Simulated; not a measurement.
A set of related cells and their band gap.

Cell A: C3N4 (P-43m), 7 atoms in the cell; this is a cell whose start was taken from, or built on, an entry of a structure database, and that this text hasn't matched to a measured one, k-point mesh 10×10×10 on the run's own vectors.
```xyz
7
Lattice="3.4542 0.0000 0.0000 0.0000 3.4542 0.0000 0.0000 0.0000 3.4542" Properties=species:S:1:pos:R:3 pbc="T T T"
C      0.0000     0.0000     1.7271
C      1.7271     0.0000     0.0000
C      0.0000     1.7271     0.0000
N      0.8487     0.8487     2.6054
N      0.8487     2.6054     0.8487
N      2.6054     2.6054     2.6054
N      2.6054     0.8487     0.8487
```

Cell B: C3N4 (P6₃/m), 14 atoms in the cell; this is a cell whose start was taken from, or built on, an entry of a structure database, and that this text hasn't matched to a measured one, k-point mesh 14×6×6 on the run's own vectors.
```
C3N4
1.0
    0.00000     0.00000     2.42202
    6.44766     0.00000     0.00000
   -3.22383     5.58383     0.00000
C N
6 8
Direct
  0.75000   0.77333   0.59490
  0.25000   0.22667   0.40510
  0.25000   0.17843   0.77333
  0.75000   0.82157   0.22667
  0.75000   0.40510   0.17843
  0.25000   0.59490   0.82157
  0.75000   0.03341   0.70348
  0.25000   0.96659   0.29652
  0.25000   0.32992   0.03341
  0.75000   0.67008   0.96659
  0.75000   0.29652   0.32992
  0.25000   0.70348   0.67008
  0.75000   0.66667   0.33333
  0.25000   0.33333   0.66667
```

Cell C: C3N4 (I-43d), 14 atoms in the cell; this is a cell whose start was taken from, or built on, an entry of a structure database, and that this text hasn't matched to a measured one, k-point mesh 10×10×10 on the run's own vectors.
```
CELL_PARAMETERS angstrom
     -2.72373     2.72373     2.72373
      2.72373    -2.72373     2.72373
      2.72373     2.72373    -2.72373
ATOMIC_POSITIONS crystal
  N  0.56774 0.56774 0.56774
  N  0.50000 0.00000 0.43226
  N  0.00000 0.93226 0.50000
  N  0.43226 0.50000 0.00000
  N  0.50000 0.00000 0.93226
  N  0.06774 0.06774 0.06774
  N  0.93226 0.50000 0.00000
  N  0.00000 0.43226 0.50000
  C  0.12500 0.87500 0.25000
  C  0.25000 0.12500 0.87500
  C  0.37500 0.62500 0.75000
  C  0.75000 0.37500 0.62500
  C  0.87500 0.25000 0.12500
  C  0.62500 0.75000 0.37500
```

All numbers come from an electronic-structure code, plane waves with PAW, the program's default PAW set, cutoff 500 eV. The structures are at rest with PBE; other levels are single points on them. Neutral cells; Fermi-Dirac smearing of at most 0.05 eV in the solids, energies taken to zero width. The lattices are those relaxed with PBE, so at other levels the solids can be strained. No structure search was made; lower ones may exist. A dispersion term ran beside these levels; it doesn't touch the electrons. Gaps are highest filled to lowest empty Kohn-Sham level on the run's k-point mesh, states of defects and surfaces included; edges off the mesh make the true gap smaller, and under 0.08 eV counts as none; a gap is called direct where the least direct separation is within 0.02 eV of it.

Q: Predict the band gap (eV) of each cell with r2SCAN.

A: 
```
system           r2SCAN
------  ---------------
A         2.94 (direct)
B       3.74 (indirect)
C       3.40 (indirect)
```

With r2SCAN the value is lowest for A and highest for B.
